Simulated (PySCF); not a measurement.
Gas-phase reaction: 3 TiCl₄.H₂O + Ti(OH)₄ → 4 TiCl₃OH + 3 H₂O

Method: PySCF energies (xtb for GFN2) plus ideal-gas RRHO corrections (1 bar). † marks an energy on the PBE0/def2-TZVP geometry and frequencies; other levels use their own. All species are closed-shell singlets. Adducts (TiCl₄.H₂O) have no counterpoise correction, and HF, PBE, BLYP, B3LYP and PBE0 lack dispersion. TiCl₄.H₂O, Ti(OH)₄, TiCl₃OH: computed as isolated molecules; such fragments, hydroxides, amides, oligomers or adducts are transient or little studied in the gas. The harmonic model lacks anharmonicity and excited electronic states, which grow with temperature; levels with a mode under 35 cm⁻¹ are left out. Soft modes under 120 cm⁻¹ make the harmonic entropy rough for TiCl₄.H₂O, TiCl₃OH. Warning, point group unlike the PBE0 one: TiCl₃OH (GFN2-xTB).

```
level              ΔE electronic, kJ  ΔH°(298 K), kJ  ΔS°(298 K), J/K  ΔG°(2500 K), kJ
-----------------  -----------------  --------------  ---------------  ---------------
BLYP/def2-TZVP†                   20              -2              463            -1035
GFN2-xTB                         170             164              326             -491
HF/def2-TZVP†                     -1             -24              463            -1057
PBE/def2-TZVP†                    63              40              463             -993
PBE0/def2-SVP†                   124             102              463             -932
r2SCAN/def2-TZVP†                 90              67              463             -966
```
ΔH° is lowest at HF/def2-TZVP† and highest at GFN2-xTB. No reference value is set beside these.
